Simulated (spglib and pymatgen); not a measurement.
Here is the system:

```
CELL_PARAMETERS angstrom
     11.41986     0.00000     0.00000
      0.00000     4.18557     0.00000
      0.00000     0.00000    11.27584
ATOMIC_POSITIONS crystal
  Tb 0.88169 0.25000 0.05890
  Tb 0.11831 0.75000 0.94110
  Tb 0.61831 0.75000 0.55890
  Tb 0.38169 0.25000 0.44110
  Tb 0.55541 0.25000 0.12723
  Tb 0.44459 0.75000 0.87277
  Tb 0.94459 0.75000 0.62723
  Tb 0.05541 0.25000 0.37277
  Tb 0.71990 0.25000 0.80506
  Tb 0.28010 0.75000 0.19494
  Tb 0.78010 0.75000 0.30506
  Tb 0.21990 0.25000 0.69494
  Ni 0.62709 0.25000 0.37117
  Ni 0.37291 0.75000 0.62883
  Ni 0.87291 0.75000 0.87117
  Ni 0.12709 0.25000 0.12883
  Ge 0.98104 0.25000 0.81174
  Ge 0.01896 0.75000 0.18826
  Ge 0.51896 0.75000 0.31174
  Ge 0.48104 0.25000 0.68826
  Ge 0.80581 0.25000 0.50058
  Ge 0.19419 0.75000 0.49942
  Ge 0.69419 0.75000 0.00058
  Ge 0.30581 0.25000 0.99942
```

Question: Determine the space group and list the independent atoms.

Answer: Orthorhombic, point group mmm, Pearson symbol oP24; the primitive cell holds 24 atoms. Sites, in one of the equivalent choices of origin:

Space group Pnma (No. 62); a = 11.420 Å, b = 4.186 Å, c = 11.276 Å, α = β = γ = 90.00°

```
atom  site  symmetry       x       y       z
----  ----  --------  ------  ------  ------
Tb      4c       .m.  0.3817  0.2500  0.4411
Tb      4c       .m.  0.0554  0.2500  0.3728
Tb      4c       .m.  0.2199  0.2500  0.6949
Ni      4c       .m.  0.1271  0.2500  0.1288
Ge      4c       .m.  0.0190  0.7500  0.1883
Ge      4c       .m.  0.1942  0.7500  0.4994
```

The structure is the DFT-relaxed one (GGA, GGA+U or r2SCAN) of Materials Project entry mp-1191273. Worked out with spglib and pymatgen to 0.01 Å.
